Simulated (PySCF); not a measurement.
Al(AsH2)(F)(Me) (CH5AlAsF), SMILES [AsH2][Al]([CH3])[F]. Atoms are numbered in the order given.

```xyz
9

Al    -0.9481     0.2787     0.2670
As     1.2919    -0.4524    -0.3538
H      1.7572    -0.3099     1.0970
H      1.6797     0.9885    -0.7014
F     -1.6167    -0.4872     1.5988
C     -2.0543     1.5779    -0.6721
H     -3.0524     1.1598    -0.8876
H     -1.6064     1.9150    -1.6205
H     -2.2108     2.4687    -0.0384
```
Charge 0, spin multiplicity 1.

Geometry: B3LYP-D3(BJ)/def2-SVP. The structure was generated by enumeration; whether it is a known compound was not checked.

These are PBE/pcSseg-1 run with PySCF values and carry that method's errors.

GIAO shieldings, no solvent; atoms listed in one row are averaged. δ = σ(ref) − σ: ⁷⁵As against AsH3 (σ = 1870.9 ppm); ¹H against TMS (σ = 31.49 ppm); ¹⁹F against CFCl3 (σ = 133.6 ppm); ¹³C against TMS (σ = 182.0 ppm), references at their B3LYP-D3(BJ)/def2-TZVP geometries, non-relativistic.

```tsv
nucleus	atoms	count	δ (ppm)
⁷⁵As	As2	1	-98.9
¹H	H3	1	1.83
¹H	H4	1	1.54
¹H	H7, H8, H9	3	0.22
¹⁹F	F5	1	-115.3
¹³C	C6	1	-2.7
```
